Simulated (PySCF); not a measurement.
Gas-phase reaction: C₂H₆ + C₆H₆ = 2 C₄H₆ (butadiene)

Method: PySCF energies plus ideal-gas RRHO corrections (1 bar). The comparison is the NASA 1993 polynomial table, which mixes measured and estimated data. † marks an energy on the PBE0/def2-TZVP geometry and frequencies; other levels use their own. All species are closed-shell singlets.

ωB97X-V/def2-TZVP† gives ΔH°(298 K) = 246.6 kJ.

Question: What does PBE0/def2-TZVP give, and where does the table lie?

Answer: PBE0/def2-TZVP: 249.7 kJ. Table: 221.0 kJ.
